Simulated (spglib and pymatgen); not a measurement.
```cif
data_H8Ta4
_chemical_formula_sum 'Ta4 H8'
_space_group_name_H-M_alt 'Fm-3m'
_space_group_IT_number 225
_space_group_name_Hall '-F 4 2 3'
_cell_length_a 4.51597
_cell_length_b 4.51597
_cell_length_c 4.51597
_cell_angle_alpha 90.000
_cell_angle_beta 90.000
_cell_angle_gamma 90.000
loop_
_atom_site_label
_atom_site_type_symbol
_atom_site_symmetry_multiplicity
_atom_site_Wyckoff_symbol
_atom_site_fract_x
_atom_site_fract_y
_atom_site_fract_z
_atom_site_occupancy
Ta1 Ta 4 a 0.00000 0.00000 0.00000 1
H1 H 8 c 0.25000 0.25000 0.25000 1
```

Question: Describe the stacking of atomic layers parallel to (110) and the surface mesh of an ideal cut.

Answer: Surface mesh 3.193 Å × 4.516 Å, angle 90.0°, area 14.42 Å². The stacking repeats (up to a lateral shift) every 1.597 Å. Layers (atoms within 0.1 Å grouped), per mesh:

| layer | height (Å) | atoms | gap to next (Å) |
|---|---|---|---|
| 1 | 0.00 | H2 Ta | 1.60 |

The structure is the DFT-relaxed one (GGA, GGA+U or r2SCAN) of Materials Project entry mp-24723. Analysis: spglib and pymatgen, 0.01 Å.
